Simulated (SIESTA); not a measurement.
Input and output of a self-consistent single point for SiRu (P1, 2 atoms in the cell) (SIESTA).

Computed with LDA PW92, numerical atomic orbitals TZP, PseudoDojo LDA standard norm-conserving potentials (rewritten from UPF to PSML) run with SIESTA.

The change in words: atoms moved at random. Reference geometry:
```
SiRu
1.0
    2.91612     0.00000     0.00000
    0.00000     2.91612     0.00000
    0.00000     0.00000     2.91612
Si Ru
1 1
Cartesian
  1.45806   1.45806   1.45806
  0.00000   0.00000   0.00000
```

Reference input (self-consistent single point, DFT, LDA PW92, numerical atomic orbitals TZP, PseudoDojo LDA standard norm-conserving potentials (rewritten from UPF to PSML)): XC.functional = LDA; XC.authors = PW92; potentials = PseudoDojo LDA standard; PAO.BasisSize = TZP; PAO.EnergyShift = 0.01 Ry; MeshCutoff = 400 Ry; kgrid.MonkhorstPack = 8 8 8; OccupationFunction = FD; ElectronicTemperature = 100 meV; MaxSCFIterations = 150; SCF.Mixer.Method = Pulay; SCF.Mixer.Weight = 0.2. This run's input differs from it in these lines:

```diff
@@ -18,4 +18,4 @@
 %block AtomicCoordinatesAndAtomicSpecies
-     1.458060000    1.458060000    1.458060000  1
-     0.000000000    0.000000000    0.000000000  2
+     1.432106532    1.431578714    1.424189266  1
+     0.025953468    0.026481286    0.033870734  2
 %endblock AtomicCoordinatesAndAtomicSpecies
```

Log, with long lists cut:

```
        iscf     Eharris(eV)        E_KS(eV)     FreeEng(eV)     dDmax    Ef(eV) dHmax(eV)
   scf:    1    -2828.336529    -2859.632072    -2859.654996  1.246481 -2.501329 15.653018
   scf:    2    -2872.190334    -2868.114348    -2868.119955  0.268981 -3.445059  3.400202
   scf:    3    -2868.562909    -2868.445622    -2868.451486  0.069245 -3.631298  0.489724
   scf:    4    -2868.482462    -2868.467680    -2868.474804  0.065506 -3.748207  0.174571
   scf:    5    -2868.470915    -2868.470187    -2868.477489  0.008892 -3.754576  0.013051
   scf:    6    -2868.469640    -2868.469988    -2868.477331  0.001645 -3.757833  0.056174
   scf:    7    -2868.469720    -2868.470056    -2868.477409  0.002669 -3.754812  0.051189
   scf:    8    -2868.470120    -2868.470131    -2868.477513  0.000811 -3.758288  0.002317
   scf:    9    -2868.470134    -2868.470132    -2868.477513  0.000032 -3.758154  0.000126
   scf:   10    -2868.470132    -2868.470132    -2868.477513  0.000003 -3.758158  0.000006
SCF Convergence by DM+H criterion
max |DM_out - DM_in|         :     0.0000025295
max |H_out - H_in|      (eV) :     0.0000063795
SCF cycle converged after 10 iterations

Using DM_out to compute the final energy and forces

siesta: E_KS(eV) =            -2868.4701

siesta: E_KS - E_eggbox =     -2868.4701

siesta: Atomic forces (eV/Ang):
     1    0.223583    0.227860    0.287060
     2   -0.221845   -0.226099   -0.286124
   Tot    0.001738    0.001761    0.000935
   Max    0.287060
   Res    0.247156    sqrt( Sum f_i^2 / 3N )
   Max    0.287060    constrained

Stress tensor Voigt[x,y,z,yz,xz,xy] (kbar):       70.41       70.45       70.79      -10.03       -9.81       -7.80
(Free)E + p*V (eV/cell)    -2869.5695
Target enthalpy (eV/cell)    -2868.4775

siesta: Program's energy decomposition (eV):
siesta: FreeEng =     -2868.477513

   [... lines left out ...]
siesta: Cell volume =         24.797973 Ang**3
siesta:         -70.55138358        -92.74577898  kBar
   [... lines left out ...]
   2 15.724   1.851   0.015   0.375  -0.075   1.955   1.955   1.954   0.276
              0.276   0.276   1.262   1.265   1.139   1.264   1.140  -0.092

             -0.093  -0.067  -0.093  -0.068   0.307   0.305   0.145   0.305

              0.145

mulliken: Qtot =       20.000

Mulliken Atomic Populations:
Atom #   charge [q] valence [e]  Species
     1    -0.276025    4.276025  Si
     2     0.276025   15.723975  Ru
 Total     0.000000
```

The run converged in 10 iterations. Against the reference run the free energy goes up by 10.2 meV/atom, the pressure goes from -7.86 to -7.06 GPa and the largest force goes from 0.000 to 0.429 eV/Å.

The starting cell comes from a database of computed structures (which also holds hypothetical and non-ambient phases and stackings), without a prior relaxation at this level. For this run, on top of that: atoms moved at random. Spin polarisation is off. Values carry the incompleteness of an atom-centred basis. With a pressure of about -7 GPa the cell is away from its equilibrium volume at this level.

Cost on one core of a shared machine: roughly 60 s.
